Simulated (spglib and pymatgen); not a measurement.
# CaGeAu structure problem

Space group Pnma (No. 62); a = 21.659 Å, b = 4.514 Å, c = 7.755 Å, α = 90.00°, β = 90.00°, γ = 90.00°

| atom | site | symmetry | x | y | z |
|---|---|---|---|---|---|
| Ca | 4c | .m. | 0.0008 | 0.2500 | 0.7162 |
| Ca | 4c | .m. | 0.1662 | 0.2500 | 0.7918 |
| Ca | 4c | .m. | 0.1672 | 0.7500 | 0.2072 |
| Ge | 4c | .m. | 0.3959 | 0.2500 | 0.0859 |
| Ge | 4c | .m. | 0.2718 | 0.2500 | 0.0830 |
| Ge | 4c | .m. | 0.0687 | 0.2500 | 0.0909 |
| Au | 4c | .m. | 0.4322 | 0.2500 | 0.4165 |
| Au | 4c | .m. | 0.2384 | 0.2500 | 0.4127 |
| Au | 4c | .m. | 0.0944 | 0.2500 | 0.4165 |

**Question.** List the spots of the zero-order Laue zone for the beam along [101].

**Answer.** one of each Friedel pair, out to 0.68 1/Å (kinematic intensities, thin crystal, no double diffraction; above 0.5 % of the strongest):

```
hkl      g (1/Å)  d (Å)  I (%)
-------  -------  -----  -----
1 1 -1     0.260  3.839    1.9
1 -1 -1    0.260  3.839    1.9
3 0 -3     0.411  2.434    2.6
020        0.443  2.257    100
3 2 -3     0.604  1.655    1.1
3 -2 -3    0.604  1.655    1.1
1 3 -1     0.679  1.474    1.0
1 -3 -1    0.679  1.474    1.0
```

Structure: Materials Project mp-21710, relaxed with DFT. Analysis: spglib and pymatgen, 0.01 Å.
